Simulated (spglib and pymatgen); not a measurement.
EuI₂: orthorhombic, a = 12.3714 Å, b = 4.8859 Å, c = 8.4245 Å, α = 90.00°, β = 90.00°, γ = 90.00°.

Task: Give the spacings of the planes (3 3 -1) and (230) and the angle between them.

Result: d(3 3 -1) = 1.491 Å, d(230) = 1.575 Å, angle between normals 12.2°; both lie in the zone [3 -2 3].

Task: Compute d for (100) and (-2 0 3) and their interplanar angle.

Result: d(100) = 12.371 Å, d(-2 0 3) = 2.557 Å, angle between normals 114.4°; both lie in the zone [0 -1 0].

Task: Give the spacings of the planes (1 1 -1) and (132) and the angle between them.

Result: d(1 1 -1) = 4.000 Å, d(132) = 1.508 Å, angle between normals 51.1°; both lie in the zone [5 -3 2].

Coordinates from mp-1102093 of the Materials Project (computed, not measured). By spglib and pymatgen, symprec 0.01 Å.
